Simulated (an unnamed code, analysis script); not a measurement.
Computed results, one entry a study.

### Energy of spin spirals in a free-standing square Re monolayer, spacing 2.603 Å

The cell holds 1 atom: 1 Re. Its edges and angles: a = 2.603 Å, b = 2.603 Å, c = 14.000 Å, α = 90.0°, β = 90.0°, γ = 90.0°. An idealised lattice of chosen spacing, in vacuum. Vacuum lies along c.

```
Re
1.0
     2.60300    0.00000    0.00000
     0.00000    2.60300    0.00000
     0.00000    0.00000   14.00000
Re
1
Direct
  0.00000 0.00000 0.50000
```

```yaml
method: PBE, PAW set soft_1; spin spirals by the generalised Bloch theorem, no spin–orbit coupling (and 2 further levels or steps)
program: the unnamed code and analysis script 1
settings_of_one_run: cutoff 420 eV, 20×20×1 k-mesh, Fermi-Dirac occupations, smearing width 0.1 eV, cone angle 90 °, wavevectors 11, starting moments 0.28 μB
notes: The moments change by at most 304 % from their size at q = 0, so they are itinerant and a model of rigid spins is rough. No spin model is given, since the moments change too much along the path. The cell was taken as built, with atoms unrelaxed. In doubt: the program’s search for lower states was switched off, so a lower magnetic state than those reached may exist.
lowest_point_of_the_path: q = (0.5, 0.5, 0), -115 meV a magnetic atom from q = 0
highest_point: 2.87 meV a magnetic atom
```

The state at q = (0.5, 0.5, 0) lies 115 meV a magnetic atom below the ferromagnetic start, so that start is not the lowest state; a flat spiral with q made of halves, on one magnetic atom a cell, is a collinear order of a doubled cell. Where the moments vanish, the energy is that of the state without moments, not of a spiral.

Wall times in the study that this comes from, which may hold more runs than are used here (unnamed code, Re, 1 atom, cutoff 420 eV), on shared hosts:

| run | level | k-mesh | hardware | runs | wall time |
| --- | --- | --- | --- | --- | --- |
| SCF | PBE, spin-polarised | 7×7×1 | 4 threads of Arm Neoverse N1 | 1 | 1.9 s |
| SCF | PBE, spin-polarised | 21×21×1 | 4 threads of Arm Neoverse N1 | 1 | 6.2 s |
| SCF, from a saved state | PBE, spin spiral | 20×20×1 | 1 thread of Arm Neoverse N1 | 11 | 59 s to 4.4 min each |

Each time is that of one step. Some steps read the files of earlier runs, which need not all be listed here.

[Logs and program files are shortened in this print: banners, set-up blocks, solver, clock and traceback lines can be left out without a mark of their own.]

[Logs are printed without paths, hosts, clocks, repeated set-up lines and the standing remarks that a program may print on its own settings, such as how far it seeks lower states.]

[Hosts, paths, dates, database ids (printed as entryN), source tags and the programs' standing remarks are cut or masked in the printed files.]
